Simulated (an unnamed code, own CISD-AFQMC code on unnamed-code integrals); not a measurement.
H2B2O, SMILES `BB=O` (charge 0, multiplicity 1).

Cartesian coordinates (Å):
```xyz
5

B     -0.6277     0.0074     0.3969
B      0.9393    -0.0111    -0.1734
O      2.0707    -0.0244    -0.5855
H     -1.2100    -1.0098     0.5831
H     -1.1722     1.0378     0.6207
```
Charge 0, multiplicity 1.

Frozen-core energies in cc-pVDZ from the unnamed code at a geometry from B3LYP-D3(BJ)/def2-TZVP; the HF reference has <S^2> = 0.00 and the T1 diagnostic is 0.021.

```json
[
 {"level": "HF", "energy (Ha)": "-125.42325"},
 {"level": "MP2", "energy (Ha)": "-125.76294"},
 {"level": "CCSD", "energy (Ha)": "-125.78490"},
 {"level": "CCSD(T)", "energy (Ha)": "-125.79669"}
]
```

Estimate the energies of CCSDT, CCSDT(Q), phaseless AFQMC, CISD trial (own CISD-AFQMC code on the unnamed code integrals; ±0.40 mHa) and CCSDTQ, and give each level's difference from CCSDTQ.


```tsv
level	energy (Ha)	difference from CCSDTQ (mHa)
MP2	-125.76294	35.66
CCSD	-125.78490	13.70
CCSD(T)	-125.79669	1.91
CCSDT	-125.79757	1.02
CCSDT(Q)	-125.79881	-0.21
phaseless AFQMC, CISD trial (own CISD-AFQMC code on the unnamed code integrals; ±0.40 mHa)	-125.79804	0.55
CCSDTQ	-125.79860	0.00
```
